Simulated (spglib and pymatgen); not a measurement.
CeCr2Si2C: a form to analyse

A powder of CeCr2Si2C is tetragonal.

Simulated powder pattern, Cu Kα, λ = 1.54184 Å (kinematic, ideal powder, no thermal factors, no anomalous dispersion; the 18 strongest lines at most, above 1 %, up to 2θ = 90°):

```
2θ (°)  I/Imax (%)
------  ----------
22.31           23
28.09           46
31.75           11
34.08           20
36.16          100
41.11           48
45.52           42
54.34           15
57.40         10.0
58.07           16
62.36           15
62.99           26
66.34           13
76.15          8.9
76.72          6.5
77.95           20
81.09          6.5
89.21           11
```

Q: What lattice and cell parameters give these lines?

A: Centring P, a = b = 3.9856 Å, c = 5.2617 Å, α = β = γ = 90.00°. Lines: 22.31° (100), 28.09° (101), 31.75° (110), 34.08° (002), 36.16° (111), 41.11° (102), 45.52° (200), 54.34° (211), 57.40° (103), 58.07° (202), 62.36° (113), 62.99° (212), 66.34° (220), 76.15° (213), 76.72° (222), 77.95° (311), 81.09° (302), 89.21° (204). The structure behind the pattern has space group P4/mmm (No. 123); the lines alone need not fix it.

The structure is the DFT-relaxed one (GGA, GGA+U or r2SCAN) of Materials Project entry mp-6258. Worked out with spglib and pymatgen to 0.01 Å.
